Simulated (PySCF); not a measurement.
Gas-phase reaction: 2 InH3 + Cl2 → 2 InCl + 6 H

Computed with PySCF (xtb for GFN2) and rigid-rotor harmonic-oscillator thermochemistry at 1 bar. † marks an energy on the PBE0/def2-TZVP geometry and frequencies; other levels use their own. CCSD(T) freezes the core. Open shells (unrestricted): H (multiplicity 2); the rest are closed-shell singlets. GFN2 has no spin-polarisation term. In: scalar-relativistic def2 core potential, no spin-orbit coupling. InH3: computed as isolated molecules; such fragments, hydroxides, amides, oligomers or adducts are transient or little studied in the gas. CCSD(T) isn't extrapolated to the basis-set limit; its ΔH°(298 K) is 694.0 kJ in def2-SVP and 752.4 kJ in def2-TZVPP. The harmonic model lacks anharmonicity and excited electronic states, which grow with temperature; levels with a mode under 35 cm⁻¹ are left out.

ΔH° and ΔS° at 298 K: CCSD(T)/def2-TZVPP† 752 kJ, 504 J/K; GFN2-xTB 904 kJ, 503 J/K; PBE/def2-SVP 672 kJ, 502 J/K; PBE0/def2-TZVP 711 kJ, 504 J/K.

With the heat capacities included, give log10 K (1 bar) at 600, 1000, 1800, 2000, 2500 K from CCSD(T)/def2-TZVPP†, GFN2-xTB, PBE/def2-SVP, PBE0/def2-TZVP.


```csv
T (K),CCSD(T)/def2-TZVPP†,GFN2-xTB,PBE/def2-SVP,PBE0/def2-TZVP
600,-38.5,-51.8,-31.7,-35.0
1000,-11.6,-19.7,-7.5,-9.4
1800,6.7,2.0,8.8,7.9
2000,9.0,4.7,10.8,10.0
2500,13.1,9.6,14.5,13.9
```
